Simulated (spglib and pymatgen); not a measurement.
Space group C2/m (No. 12); a = 18.964 Å, b = 18.178 Å, c = 6.007 Å, α = γ = 90.00°, β = 90.47°

| atom | site | symmetry | x | y | z |
|---|---|---|---|---|---|
| Nb | 8j | 1 | 0.3333 | 0.1099 | 0.5226 |
| Nb | 4g | 2 | 0.0000 | 0.1099 | 0.0000 |
| Cl | 8j | 1 | 0.0678 | 0.4030 | 0.2485 |
| Cl | 8j | 1 | 0.3881 | 0.1889 | 0.2849 |
| Cl | 8j | 1 | 0.0546 | 0.1890 | 0.2401 |
| Cl | 8j | 1 | 0.0991 | 0.0969 | 0.7773 |
| Cl | 4i | m | 0.0503 | 0.0000 | 0.2209 |
| Cl | 4i | m | 0.2170 | 0.5000 | 0.2598 |
| Cl | 8j | 1 | 0.2215 | 0.3111 | 0.2399 |
| Cl | 8j | 1 | 0.2343 | 0.0969 | 0.2941 |
| Cl | 4i | m | 0.3838 | 0.0000 | 0.3054 |

Question: List the spots of the zero-order Laue zone for the beam along [211].

Answer: one of each Friedel pair, out to 0.48 1/Å (kinematic intensities, thin crystal, no double diffraction; above 0.5 % of the strongest):

| hkl | g (1/Å) | d (Å) | I (%) |
|---|---|---|---|
| 1 -1 -1 | 0.183 | 5.474 | 9.5 |
| 1 -3 1 | 0.241 | 4.157 | 3.0 |
| 3 -5 -1 | 0.358 | 2.795 | 100 |
| 3 -7 1 | 0.449 | 2.228 | 2.9 |
| 2 -6 2 | 0.481 | 2.078 | 1.8 |

The structure is the DFT-relaxed one (GGA, GGA+U or r2SCAN) of Materials Project entry mp-23307. By spglib and pymatgen, symprec 0.01 Å.
